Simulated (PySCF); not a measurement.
Gas-phase reaction: (CH₃)₂NH + C + 3 H₂O ⇌ NH + 3 CH₃OH

Energies from PySCF (xtb for GFN2), thermal terms from the rigid-rotor harmonic-oscillator model, ideal gas at 1 bar. † marks an energy on the PBE0/def2-TZVP geometry and frequencies; other levels use their own. MP2 and CCSD(T) freeze the core. 6-31G* has spherical d functions here. Open shells (unrestricted): C (multiplicity 3, electronic degeneracy 9), NH (multiplicity 3); the rest are closed-shell singlets. GFN2 has no spin-polarisation term. Spin-orbit splitting is ignored; it lowers the true energy and changes the entropy of C. B3LYP is the form with VWN-RPA correlation. MP2 isn't extrapolated to the basis-set limit; its ΔH°(298 K) is -255.2 kJ in def2-SVP and -213.8 kJ in def2-TZVPP. CCSD(T) isn't extrapolated to the basis-set limit; its ΔH°(298 K) is -262.1 kJ in def2-SVP and -222.2 kJ in def2-TZVPP. The harmonic model lacks anharmonicity and excited electronic states, which grow with temperature; levels with a mode under 35 cm⁻¹ are left out. Internal rotation in (CH₃)₂NH, CH₃OH is treated as a harmonic vibration of one conformer, which makes the entropy rough.

| level | ΔE electronic, kJ | ΔH°(298 K), kJ | ΔS°(298 K), J/K | ΔG°(1200 K), kJ |
|---|---|---|---|---|
| B3LYP/6-31G* | -336 | -330 | -102 | -198 |
| CCSD(T)/def2-TZVPP† | -227 | -222 | -100 | -93 |
| GFN2-xTB | -318 | -311 | -104 | -177 |
| HF/def2-TZVP† | -253 | -248 | -100 | -119 |
| MP2/def2-TZVPP† | -219 | -214 | -100 | -85 |
| PBE0/def2-QZVP† | -264 | -259 | -100 | -129 |
| ωB97X-V/def2-TZVP† | -264 | -259 | -100 | -129 |
ΔH° is lowest at B3LYP/6-31G* and highest at MP2/def2-TZVPP†. No reference value is set beside these.
